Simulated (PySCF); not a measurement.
Gas-phase reaction: SiCl + Cl2 = SiCl3

Computed with PySCF and rigid-rotor harmonic-oscillator thermochemistry at 1 bar. The comparison is the NASA 1993 polynomial table, which mixes measured and estimated data. After a fit of one offset per element over all species, the range-separated, M06-2X, PBE0/def2-QZVP and CCSD(T)/def2-TZVPP enthalpies, where run, lie to one side of the table for SiCl (-55 kJ/mol), SiCl3 (+68 kJ/mol): a fault of the table's entry, another state or a shared error of the levels is possible; this was not checked at source. † marks an energy on the PBE0/def2-TZVP geometry and frequencies; other levels use their own. CCSD(T) freezes the core. 6-31G* has spherical d functions here. Open shells (unrestricted): SiCl (multiplicity 2, electronic degeneracy 4), SiCl3 (multiplicity 2); the rest are closed-shell singlets. Spin-orbit splitting is ignored; it lowers the true energy and changes the entropy of SiCl. B3LYP is the form with VWN-RPA correlation. For this reaction the table lies outside the span of B3LYP, CCSD(T), M06-2X, MP2, PBE0, r2SCAN, ωB97M-V, ωB97X-V in their largest bases here; which side is off was not settled. CCSD(T) isn't extrapolated to the basis-set limit; its ΔH°(298 K) is -457.3 kJ in def2-SVP and -465.5 kJ in def2-TZVPP. The harmonic model lacks anharmonicity and excited electronic states, which grow with temperature; levels with a mode under 35 cm⁻¹ are left out. The table's entry may be an old estimate for SiCl, SiCl3 (not checked at source).

log10 K (1 bar standard state):

```tsv
T (K)	table	B3LYP/6-31G*	B3LYP/def2-TZVP†	CCSD(T)/def2-TZVPP†	HF/6-31G*	HF/def2-TZVP†
500	54.1	38.9	39.2	41.3	40.6	41.4
800	31.1	21.6	21.8	23.1	22.6	23.2
1200	18.3	12.1	12.2	13.1	12.7	13.1
1600	12.0	7.3	7.4	8.1	7.8	8.1
2000	8.2	4.5	4.6	5.1	4.8	5.2
```
Ten kJ in ΔG° is worth 1.04 decades in K at 500 K and 0.26 at 2000 K.
